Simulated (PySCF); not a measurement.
CF$_{3}$I, charge +2, singlet, at a GFN2-xTB geometry of the parent state (a state made from the parent by changing its charge) (core potentials on I); PySCF with M062X/def2-SV(P).

The PySCF input:
```python
from pyscf import gto, scf, dft

mol = gto.M(
    atom='''
F    -1.79775199    1.18889649   -0.24030352
C    -1.51379715   -0.03285996   -0.03914968
F    -1.79645323   -0.48453101    1.11405492
F    -1.73419829   -0.82002900   -1.01155405
I     1.07619650    0.02336097    0.02783249
''',
    basis='def2-sv(p)',
    ecp={'I': 'def2-sv(p)'},
    charge=2,
    verbose=4,
)

mf = dft.RKS(mol)
mf.xc = 'm062x'
mf.kernel()
mf.analyze()
```

It wrote (shortened):

```
PySCF version 2.14.0

[INPUT] verbose = 4
[INPUT] num. atoms = 5
[INPUT] num. electrons = 56
[INPUT] charge = 2
[INPUT] spin (= nelec alpha-beta = 2S) = 0
[INPUT] symmetry False subgroup None
[INPUT] Mole.unit = angstrom
[INPUT] Symbol           X                Y                Z      unit          X                Y                Z       unit  Magmom
[INPUT]  1 F     -1.797751990000   1.188896490000  -0.240303520000 AA   -3.397258900992   2.246688756557  -0.454107839569 Bohr   0.0
[INPUT]  2 C     -1.513797150000  -0.032859960000  -0.039149680000 AA   -2.860662021647  -0.062096324864  -0.073982173064 Bohr   0.0
[INPUT]  3 F     -1.796453230000  -0.484531010000   1.114054920000 AA   -3.394804600290  -0.915630907759   2.105258686524 Bohr   0.0
[INPUT]  4 F     -1.734198290000  -0.820029000000  -1.011554050000 AA   -3.277159813789  -1.549630224201  -1.911560114695 Bohr   0.0
[INPUT]  5 I      1.076196500000   0.023360970000   0.027832490000 AA    2.033716641215   0.044145835304   0.052595783465 Bohr   0.0

nuclear repulsion = 272.591480261444
number of shells = 34
number of NR pGTOs = 157
number of NR cGTOs = 82
basis = def2-sv(p)
ecp = {'I': 'def2-sv(p)'}

******** <class 'pyscf.dft.rks.RKS'> ********
method = RKS
initial guess = minao
damping factor = 0
level_shift factor = 0
DIIS = <class 'pyscf.scf.diis.CDIIS'>
diis_start_cycle = 1
diis_space = 8
diis_damp = 0
SCF conv_tol = 1e-09
SCF conv_tol_grad = None
SCF max_cycles = 50
direct_scf = True
direct_scf_tol = 1e-13
XC library pyscf.dft.libxc version 7.1.2
    S. Lehtola, C. Steigemann, M. J. T. Oliveira, and M. A. L. Marques,  SoftwareX 7, 1–5 (2018)
XC functionals = m062x
    Y. Zhao and D. G. Truhlar,  Theor. Chem. Acc. 120, 215 (2008)
    Y. Zhao and D. G. Truhlar,  Theor. Chem. Acc. 120, 215 (2008)
radial grids:
    Treutler-Ahlrichs [JCP 102, 346 (1995); DOI:10.1063/1.469408] (M4) radial grids

becke partition: Becke, JCP 88, 2547 (1988); DOI:10.1063/1.454033
pruning grids: <function nwchem_prune>
grids dens level: 3
symmetrized grids: False
atomic radii adjust function: <function treutler_atomic_radii_adjust>
small_rho_cutoff = 0
Set gradient conv threshold to 3.16228e-05
Initial guess from minao.
tot grids = 78864
init E= -604.359558318879
  HOMO = -0.858407198693828  LUMO = -0.817906235815105  gap/eV = 1.10209
cycle= 1 E= -631.205557595325  delta_E= -26.8  |g|= 2.92  |ddm|= 8.21

WARN: HOMO -0.787140604590563 == LUMO -0.787136313454928

cycle= 2 E= -620.316045295633  delta_E= 10.9  |g|= 5.04  |ddm|= 9.37

WARN: HOMO -0.756438757789926 == LUMO -0.755928427981397

cycle= 3 E= -633.636260986244  delta_E= -13.3  |g|= 0.913  |ddm|= 7.49
  HOMO = -0.883384696282841  LUMO = -0.779695369659112  gap/eV = 2.82153
cycle= 4 E= -633.778167713884  delta_E= -0.142  |g|= 0.466  |ddm|= 0.952
  HOMO = -0.87208417097654  LUMO = -0.740491217445737  gap/eV = 3.58083
cycle= 5 E= -633.808965981894  delta_E= -0.0308  |g|= 0.183  |ddm|= 0.366
  HOMO = -0.85726392704775  LUMO = -0.715255506361174  gap/eV = 3.86425
cycle= 6 E= -633.816403123555  delta_E= -0.00744  |g|= 0.0325  |ddm|= 0.186
  HOMO = -0.855996965445528  LUMO = -0.716299286747663  gap/eV = 3.80137
cycle= 7 E= -633.81680450812  delta_E= -0.000401  |g|= 0.0126  |ddm|= 0.066
  HOMO = -0.857063605860103  LUMO = -0.717774139613162  gap/eV = 3.79026
cycle= 8 E= -633.816829804195  delta_E= -2.53e-05  |g|= 0.00623  |ddm|= 0.0114
  HOMO = -0.857941081150836  LUMO = -0.718623994051157  gap/eV = 3.79101
cycle= 9 E= -633.816836792212  delta_E= -6.99e-06  |g|= 0.00145  |ddm|= 0.00508
  HOMO = -0.858320577937333  LUMO = -0.718951478699775  gap/eV = 3.79243
cycle= 10 E= -633.816837690484  delta_E= -8.98e-07  |g|= 0.000351  |ddm|= 0.00278
  HOMO = -0.858335016042262  LUMO = -0.718959274392748  gap/eV = 3.79261
cycle= 11 E= -633.816837955053  delta_E= -2.65e-07  |g|= 0.000179  |ddm|= 0.00172
  HOMO = -0.858326958252038  LUMO = -0.718951857288243  gap/eV = 3.79259
cycle= 12 E= -633.81683811586  delta_E= -1.61e-07  |g|= 0.000136  |ddm|= 0.00145
  HOMO = -0.858321224115237  LUMO = -0.718946232399396  gap/eV = 3.79259
cycle= 13 E= -633.816838321361  delta_E= -2.06e-07  |g|= 7.5e-05  |ddm|= 0.00277
  HOMO = -0.85832614915368  LUMO = -0.718951237359626  gap/eV = 3.79258
cycle= 14 E= -633.816838397415  delta_E= -7.61e-08  |g|= 3.57e-05  |ddm|= 0.00254
  HOMO = -0.858326079070496  LUMO = -0.718951212676437  gap/eV = 3.79258
cycle= 15 E= -633.816838399765  delta_E= -2.35e-09  |g|= 1.29e-05  |ddm|= 0.00038
  HOMO = -0.858325195598223  LUMO = -0.718950384964831  gap/eV = 3.79258
cycle= 16 E= -633.816838400021  delta_E= -2.56e-10  |g|= 4.4e-06  |ddm|= 0.000123
  HOMO = -0.858325444692933  LUMO = -0.718950609444938  gap/eV = 3.79258
Extra cycle  E= -633.816838400108  delta_E= -8.72e-11  |g|= 4.07e-06  |ddm|= 3.01e-05
converged SCF energy = -633.816838400108
**** SCF Summaries ****
Total Energy =                        -633.816838400107713
Nuclear Repulsion Energy =             272.591480261443508
One-electron Energy =                -1498.570355359826408
Two-electron Energy =                  592.162036698275188
Two-electron Coulomb Energy =          650.280068614172365
DFT Exchange-Correlation Energy =      -58.118031915897234
HOMO-LUMO gap [eV] =                     3.792582443407073
**** MO energy ****
MO #1   energy= -25.7903130196327  occ= 2
MO #2   energy= -25.7887766143783  occ= 2
MO #3   energy= -25.7860342028015  occ= 2
MO #4   energy= -11.3564263639626  occ= 2
MO #5   energy= -7.72327041999853  occ= 2
MO #6   energy= -5.73577071733996  occ= 2
MO #7   energy= -5.6997786988894   occ= 2
MO #8   energy= -5.69272942781286  occ= 2
MO #9   energy= -2.7008717135768   occ= 2
MO #10  energy= -2.69153505993607  occ= 2
MO #11  energy= -2.68551022297952  occ= 2
MO #12  energy= -2.65585696577649  occ= 2
MO #13  energy= -2.65583686676451  occ= 2
MO #14  energy= -1.96435090674468  occ= 2
MO #15  energy= -1.86636758141944  occ= 2
MO #16  energy= -1.86386910290424  occ= 2
MO #17  energy= -1.33573150318122  occ= 2
MO #18  energy= -1.26654728379014  occ= 2
MO #19  energy= -1.19014575129497  occ= 2
MO #20  energy= -1.18893353975398  occ= 2
MO #21  energy= -1.16489416272967  occ= 2
MO #22  energy= -1.04385595011649  occ= 2
MO #23  energy= -1.04339241097454  occ= 2
MO #24  energy= -1.02218182033637  occ= 2
MO #25  energy= -1.01985534223152  occ= 2
MO #26  energy= -0.991727619225713 occ= 2
MO #27  energy= -0.880335950149626 occ= 2
MO #28  energy= -0.858325444692933 occ= 2
MO #29  energy= -0.718950609444938 occ= 0
MO #30  energy= -0.540854845794559 occ= 0
MO #31  energy= -0.229596480783269 occ= 0
MO #32  energy= -0.217608659950922 occ= 0
MO #33  energy= -0.206533664090316 occ= 0
MO #34  energy= -0.167720976815598 occ= 0
MO #35  energy= -0.0950790999525861 occ= 0
MO #36  energy= -0.0782423999112826 occ= 0

WARN: System has nonzero charge 2; the dipole moment is origin-dependent.
Location of origin: [0. 0. 0.]

Dipole moment(X, Y, Z, Debye):  1.49102,  0.02203,  0.03210
```
